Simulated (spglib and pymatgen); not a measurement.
EuMgPb structure problem

An unreduced description of a crystal follows.

```cif
data_Eu4Mg4Pb4
_chemical_formula_sum 'Eu4 Mg4 Pb4'
_space_group_name_H-M_alt 'P 1'
_space_group_IT_number 1
_cell_length_a 9.51950
_cell_length_b 8.14011
_cell_length_c 13.11130
_cell_angle_alpha 128.378
_cell_angle_beta 136.557
_cell_angle_gamma 31.229
loop_
_space_group_symop_operation_xyz
  'x, y, z'
loop_
_atom_site_label
_atom_site_type_symbol
_atom_site_fract_x
_atom_site_fract_y
_atom_site_fract_z
_atom_site_occupancy
Eu1 Eu 0.85558 0.97535 0.74525 1
Eu2 Eu 0.72480 0.47535 0.61447 1
Eu3 Eu 0.85558 0.93713 0.24525 1
Eu4 Eu 0.72480 0.43713 0.11447 1
Mg1 Mg 0.47380 0.80316 0.86347 1
Mg2 Mg 0.10658 0.30316 0.49625 1
Mg3 Mg 0.47380 0.10932 0.36347 1
Mg4 Mg 0.10658 0.60932 0.99625 1
Pb1 Pb 0.42709 0.18503 0.81676 1
Pb2 Pb 0.15329 0.22745 0.04296 1
Pb3 Pb 0.42709 0.72745 0.31676 1
Pb4 Pb 0.15329 0.68503 0.54296 1
```

**Question.** Reduce this cell to its standard setting and name the space group.

**Answer.** Orthorhombic, point group mmm, Pearson symbol oP12; the primitive cell holds 12 atoms. Sites, in one of the equivalent choices of origin:

Space group Pnma (No. 62); a = 8.1401 Å, b = 4.9355 Å, c = 9.0158 Å, α = β = γ = 90.00°

```
atom  site  symmetry       x       y       z
----  ----  --------  ------  ------  ------
Eu      4c       .m.  0.0191  0.2500  0.3154
Mg      4c       .m.  0.1531  0.2500  0.9336
Pb      4c       .m.  0.2288  0.7500  0.1131
```

Coordinates from mp-1103008 of the Materials Project (computed, not measured). Worked out with spglib and pymatgen to 0.01 Å.
